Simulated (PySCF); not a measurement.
Gas-phase reaction: 2 Sb(CH3)3 + C6H6 → 2 Sb + 3 C4H8 (trans-2-butene)

Energies from PySCF (xtb for GFN2), thermal terms from the rigid-rotor harmonic-oscillator model, ideal gas at 1 bar. † marks an energy on the PBE0/def2-TZVP geometry and frequencies; other levels use their own. MP2 and CCSD(T) freeze the core. Open shells (unrestricted): Sb (multiplicity 4); the rest are closed-shell singlets. GFN2 has no spin-polarisation term. Sb: scalar-relativistic def2 core potential, no spin-orbit coupling. MP2 isn't extrapolated to the basis-set limit; its ΔH°(298 K) is 218.2 kJ in def2-SVP and 376.5 kJ in def2-TZVPP. CCSD(T) isn't extrapolated to the basis-set limit. The harmonic model lacks anharmonicity and excited electronic states, which grow with temperature; levels with a mode under 35 cm⁻¹ are left out. Internal rotation in C4H8 (trans-2-butene) is treated as a harmonic vibration of one conformer, which makes the entropy rough. Soft modes under 120 cm⁻¹ make the harmonic entropy rough for Sb(CH3)3.

| level | ΔE electronic, kJ | ΔH°(298 K), kJ | ΔS°(298 K), J/K | ΔG°(800 K), kJ |
|---|---|---|---|---|
| CCSD(T)/def2-SVP† | 159 | 177 | 253 | -17 |
| GFN2-xTB | 279 | 300 | 251 | 107 |
| M06-2X/def2-TZVP† | 226 | 244 | 253 | 50 |
| MP2/def2-SVP† | 200 | 218 | 253 | 24 |
| MP2/def2-TZVPP† | 358 | 376 | 253 | 182 |
| PBE/def2-TZVP† | 375 | 393 | 253 | 199 |
| ωB97M-V/def2-TZVP† | 351 | 369 | 253 | 175 |
| ωB97X-V/def2-TZVP† | 397 | 416 | 253 | 222 |
ΔH° is lowest at CCSD(T)/def2-SVP† and highest at ωB97X-V/def2-TZVP†. No reference value is set beside these.
